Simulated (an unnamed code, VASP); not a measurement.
# Cross-check of ZnH2S2 between VASP and the unnamed code, part 2 of 2

One calculation is typed for both programs; each brings its own data sets. How far apart do they land? Of the first pair: The structure shown is the start of the unnamed-code relaxation below; VASP solves that cell, so the two are compared at the walk's first step.

VASP 6.6.1 and the unnamed code.

So far: Starting point; the unnamed code: relaxation, PBE; VASP: single point, PBE, start cell, pair 1.

## Step 3: VASP: single point, PBE, start cell, pair 1 (continued)

Level of this step: PBE; plane waves and PAW (Zn, S, H) (VASP).

Numbers of over 12 decimals in the logs are rounded to 6 here.

Parts of OUTCAR (step 3):

```text
ion  position               nearest neighbor table
   1  0.333  0.667  0.297-   3 2.62   3 2.62   2 2.62   2 2.62   3 2.62   2 2.62
   2  0.000  0.000  0.336-   4 1.19   1 2.62   1 2.62   1 2.62
   3  0.667  0.333  0.259-   5 1.19   1 2.62   1 2.62   1 2.62
   4  0.000  0.000  0.371-   2 1.19
   5  0.667  0.333  0.224-   3 1.19

  LATTYP: Found a hexagonal cell.
 ALAT       =     3.9589430000
 C/A-ratio  =     8.5117787753

 Subroutine GETGRP returns: Found 12 space group operations
 (whereof  6 operations were pure point group operations)

The static configuration has the point symmetry C_3v.
 The point group associated with its full space group is D_3d.

 Found     10 irreducible k-points:

   k-points           NKPTS =     10   k-points in BZ     NKDIM =     10   number of bands    NBANDS=     19

   dimension x,y,z NGX =    28 NGY =   28 NGZ =  224
   dimension x,y,z NGXF=    56 NGYF=   56 NGZF=  448

   ENCUT  =  400.0 eV  29.40 Ry    5.42 a.u.   6.46  6.46 54.95*2*pi/ulx,y,z

   NELECT =      26.0000    total number of electrons

 k-points in reciprocal lattice and weights: Automatic mesh
   0.00000000  0.00000000  0.00000000       0.016
   0.12500000  0.00000000  0.00000000       0.094
   0.25000000  0.00000000  0.00000000       0.094
   0.37500000  0.00000000  0.00000000       0.094
   0.50000000  0.00000000  0.00000000       0.047
   0.12500000  0.12500000  0.00000000       0.094
   0.25000000  0.12500000  0.00000000       0.188
   0.37500000  0.12500000  0.00000000       0.188
   0.25000000  0.25000000  0.00000000       0.094
   0.37500000  0.25000000  0.00000000       0.094

 dipolmoment           0.000000      0.000000     -0.000008 electrons x Angstroem

 average (electrostatic) potential at core
       1 -41.9446       2 -94.2633       3 -94.2633       4 -42.9555       5 -42.9557

 E-fermi :  -2.4404

 k-point     1 :       0.0000    0.0000    0.0000
  band No.  band energies     occupation
    ...
      9      -8.0093      2.00000
     10      -4.1518      2.00000
     11      -4.1518      2.00000
     12      -3.9993      2.00000
     13      -3.9993      2.00000
     14      -1.0949      0.00000
     15       0.0125      0.00000
     16       0.6054      0.00000
     17       0.7581      0.00000
     18       1.0423      0.00000
    ...

 k-point     2 :       0.1250    0.0000    0.0000
  band No.  band energies     occupation
    ...
      9      -7.9256      2.00000
     10      -4.9569      2.00000
     11      -4.5019      2.00000
     12      -4.2831      2.00000
     13      -3.8351      2.00000
     14      -0.5958      0.00000
     15       0.4403      0.00000
     16       0.7791      0.00000
     17       0.9260      0.00000
     18       1.2178      0.00000
    ...

 k-point     3 :       0.2500    0.0000    0.0000
  band No.  band energies     occupation
    ...
      9      -7.8047      2.00000
     10      -6.1192      2.00000
     11      -5.0229      2.00000
     12      -4.9735      2.00000
     13      -3.7860      2.00000
     14      -0.2000      0.00000
     15       0.7475      0.00000
     16       1.1036      0.00000
     17       1.7738      0.00000
     18       1.9084      0.00000
    ...

  Total       -1.5508161     -1.5508168     12.1152035      0.0000002      0.0000000      0.0000000
  in kB       -5.4322790     -5.4322815     42.4377638      0.0000008      0.0000000      0.0000000
  external PRESSURE =      10.5244011 kB  Pullay stress =       0.0000000 kB

  energy-cutoff  :      400.00
  volume of cell :      457.39
      direct lattice vectors                 reciprocal lattice vectors
     3.958943000  0.000000000  0.000000000     0.252592674  0.145834452  0.000000000
    -1.979472000  3.428546000  0.000000000     0.000000000  0.291668830  0.000000000
     0.000000000  0.000000000 33.697647000     0.000000000  0.000000000  0.029675663

 POSITION                                       TOTAL-FORCE (eV/Angst)
 -----------------------------------------------------------------------------------
      0.00000      2.28570     10.02463         0.000000      0.000000      0.000000
      0.00000      0.00000     11.30617        -0.000000      0.000000     -6.518484
      1.97947      1.14285      8.74310        -0.000000     -0.000000      6.518484
      0.00000      0.00000     12.49905         0.000000      0.000000      5.873309
      1.97947      1.14285      7.55022        -0.000000     -0.000000     -5.873309
 -----------------------------------------------------------------------------------
    total drift:                               -0.000465     -0.000171     -0.001336

  FREE ENERGIE OF THE ION-ELECTRON SYSTEM (eV)
  ---------------------------------------------------
  free  energy   TOTEN  =       -16.4719527500 eV

  energy  without entropy=      -16.4719527500  energy(sigma->0) =      -16.47195275

 vacuum level on the upper side and lower side of the slab         0.983         0.983

 total charge
# of ion       s       p       d       tot
------------------------------------------
    1        0.420   0.310   9.806  10.535
    2        1.327   2.516   0.000   3.844
    3        1.327   2.516   0.000   3.844
    4        0.680   0.065   0.000   0.745
    5        0.680   0.065   0.000   0.745
--------------------------------------------------
tot          4.435   5.471   9.806  19.712

[... 3 further parts left out ...]
```

## Step 4: Comparison

Known differences besides the potentials themselves: the unnamed code cuts the interaction across the vacuum, VASP repeats the sheet with a dipole correction (LDIPOL); the cutoff is 420 eV in the unnamed code and 400 eV in VASP. Total energies have different zeros and are not compared.

Forces (eV/Å; atoms numbered as in POSCAR):

```csv
atom,"unnamed code x, y, z","VASP x, y, z"
Zn1,"0.000, 0.000, 0.000","0.000, 0.000, 0.000"
S2,"0.000, 0.000, -6.697","0.000, 0.000, -6.518"
S3,"0.000, 0.000, 6.697","0.000, 0.000, 6.518"
H4,"0.000, 0.000, 6.041","0.000, 0.000, 5.873"
H5,"0.000, 0.000, -6.041","0.000, 0.000, -5.873"
```

The forces differ by 89 meV/Å r.m.s., which is 2.8 % of the r.m.s. force of 3.204 eV/Å (both taken over all components). Where the cell holds vacuum, a pressure given here is an average over it and none of the material.

## Step 5: unnamed code: relaxation, PBE

This run makes the geometry at which the two programs are then compared.

The structure compared here is the end of the unnamed-code relaxation.

This is the run of step 2 again, met here at its other cell.

## Step 6: VASP: single point, PBE, relaxed cell, pair 2

The same cell, functional, mesh and smearing now go to VASP, with its own data sets.

Contents of INCAR:

```
SYSTEM = ZnH2S2
PREC = Accurate
ENCUT = 400
EDIFF = 1E-06
NELM = 120
ISMEAR = -1
SIGMA = 0.05
LREAL = .FALSE.
ALGO = Normal
GGA = PE
NBANDS = 19
LORBIT = 11
LWAVE = .FALSE.
LCHARG = .FALSE.
ISIF = 2
LDIPOL = .TRUE.
IDIPOL = 3
DIPOL = 0.5 0.5 0.297
LVHAR = .TRUE.
LASPH = .TRUE.
GGA_COMPAT = .FALSE.
EFERMI = MIDGAP
NELMDL = -8
KPAR = 2
```

Contents of POSCAR:

```
ZnH2S2
1.0
    3.8997978137     -0.0000000028      0.0000000000
   -1.9498989044      3.3773239777      0.0000000000
    0.0000000000      0.0000000000     33.6976471805
Zn S H
1 2 2
Direct
    0.3333333333      0.6666666667      0.2974876909
    0.0000000000      0.0000000000      0.3330266355
    0.6666666667      0.3333333333      0.2619487464
    0.0000000000      0.0000000000      0.3732326572
    0.6666666667      0.3333333333      0.2217427247
```

Contents of KPOINTS:

```
Automatic mesh
0
Gamma
8 8 1
0 0 0
```

Potentials, in the order of the species: Zn, S and H (PBE family, release 64).

On the command line:

```bash
mpirun -np 2 vasp_std
```

What it wrote:

```text
[... set-up lines as in an earlier step ...]
 entering main loop
       N       E                     dE             d eps       ncg     rms          rms(c)
DAV:   1     0.150370570251E+03    0.15037E+03   -0.77406E+03   404   0.782E+02
DAV:   2     0.499444398496E+01   -0.14538E+03   -0.14103E+03   531   0.195E+02
DAV:   3    -0.177065718268E+02   -0.22701E+02   -0.22546E+02   474   0.780E+01
DAV:   4    -0.182989269236E+02   -0.59236E+00   -0.59178E+00   511   0.148E+01
[...]
DAV:  24    -0.173638141246E+02   -0.33331E-05   -0.62141E-08   422   0.155E-03    0.387E-04
DAV:  25    -0.173638191338E+02   -0.50092E-05   -0.14033E-07   361   0.172E-03    0.487E-04
DAV:  26    -0.173638197712E+02   -0.63735E-06   -0.15306E-08   405   0.107E-03
   1 F= -.17363820E+02 E0= -.17363820E+02  d E =-.563153E-11
```

Parts of OUTCAR (step 6):

```text
  Total       -0.1565633     -0.1565633     -0.2977244     -0.0000000      0.0000000      0.0000000
  in kB       -0.5651791     -0.5651791     -1.0747577     -0.0000000      0.0000000      0.0000000
  external PRESSURE =      -0.7350387 kB  Pullay stress =       0.0000000 kB

 POSITION                                       TOTAL-FORCE (eV/Angst)
 -----------------------------------------------------------------------------------
      0.00000      2.25155     10.02464        -0.000000      0.000000     -0.000000
      0.00000      0.00000     11.22221        -0.000000     -0.000000      0.063911
      1.94990      1.12577      8.82706         0.000000     -0.000000     -0.063911
      0.00000      0.00000     12.57706        -0.000000     -0.000000     -0.052177
      1.94990      1.12577      7.47221         0.000000     -0.000000      0.052177
 -----------------------------------------------------------------------------------
    total drift:                                0.000001      0.000000     -0.000447

  FREE ENERGIE OF THE ION-ELECTRON SYSTEM (eV)
  ---------------------------------------------------
  free  energy   TOTEN  =       -17.3638197712 eV

  energy  without entropy=      -17.3638197712  energy(sigma->0) =      -17.36381977

[... 1 part as in an earlier step ...]

[... 2 further parts left out ...]
[key lines of the parts left out:]
E-fermi :  -2.2550
```

## Step 7: Comparison

The two programs side by side:

```csv
quantity,unnamed code,VASP,difference
gap on the k mesh (eV),2.538,2.547,-0.009
```

Forces (eV/Å; atoms numbered as in POSCAR):

```csv
atom,"unnamed code x, y, z","VASP x, y, z"
Zn1,"0.000, 0.000, 0.000","0.000, 0.000, 0.000"
S2,"0.000, 0.000, 0.001","0.000, 0.000, 0.064"
S3,"0.000, 0.000, -0.001","0.000, 0.000, -0.064"
H4,"0.000, 0.000, -0.002","0.000, 0.000, -0.052"
H5,"0.000, 0.000, 0.002","0.000, 0.000, 0.052"
```

The forces differ by 29 meV/Å r.m.s., where the r.m.s. force is 0.001 eV/Å in the unnamed code and 0.030 eV/Å in VASP: the atoms lie near their places of rest in the unnamed code, so a percentage would say little (all taken over all components). A gap on the mesh is an upper bound, since the band edges may lie between its points. Where the cell holds vacuum, a pressure given here is an average over it and none of the material.

## Step 8: Outcome

- r.m.s. force difference (single point, PBE, start cell, pair 1): 2.8 % of the r.m.s. force
- r.m.s. force difference (single point, PBE, relaxed cell, pair 2): 29 meV/Å

In words: The r.m.s. force difference is 29 meV/Å (single point, PBE, relaxed cell, pair 2), beyond the 12 meV/Å picked in this series as the mark of a large difference. What causes the difference of the single point, PBE, relaxed cell, pair 2 pair stays open here. How closely two codes agree says nothing of how well the functional describes the real material.

[Lines on the potential files, build, host, timing and source positions are cut from VASP's logs without a mark.]

[Logs are printed without paths, hosts, clocks, repeated set-up lines and the standing remarks that a program may print on its own settings, such as how far it seeks lower states.]

[Hosts, paths, dates, database ids (printed as entryN), source tags and the programs' standing remarks are cut or masked in the printed files.]

[VASP runs that did not converge can be left out without a line of their own.]
